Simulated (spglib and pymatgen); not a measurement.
**Ho3Sb4Au3 in I-43d**

Space group I-43d (No. 220); a = b = c = 9.8565 Å, α = β = γ = 90.00°

| atom | site | symmetry | x | y | z |
|---|---|---|---|---|---|
| Ho | 12b | -4.. | 0.1250 | 0.5000 | 0.2500 |
| Sb | 16c | .3. | 0.1621 | 0.1621 | 0.1621 |
| Au | 12a | -4.. | 0.0000 | 0.2500 | 0.3750 |

Question: How many optical modes are there at Γ, of which symmetry, and which show in IR and Raman spectra?

Answer: Point group -43m, 20 atoms in the primitive cell, 60 modes. Γ = A1 + 3A2 + 4E + 7T1 + 9T2. Acoustic: T2. IR active: 8T2. Raman active: A1 + 4E + 8T2. Silent: 3A2 + 7T1. (Labels as in phonopy's character tables, standard setting.)

Question: State what symmetry allows for the dielectric, piezoelectric and elastic tensors.

Answer: 
| Property | Result |
|---|---|
| Point group | -43m |
| Centre of inversion | no |
| Chiral (Sohncke) group | no |
| Spontaneous polarisation | forbidden |
| Dielectric tensor | 1 independent; non-zero ε11, ε22, ε33 |
| Piezoelectric tensor | 1 independent; non-zero d14, d25, d36 |
| Elastic tensor | 3 independent; non-zero C11, C12, C13, C22, C23, C33, C44, C55, C66 |

(Cartesian frame: a along x, b in the xy plane; Voigt indices.)

Structure: Materials Project mp-1106363, relaxed with DFT. By spglib and pymatgen, symprec 0.01 Å.
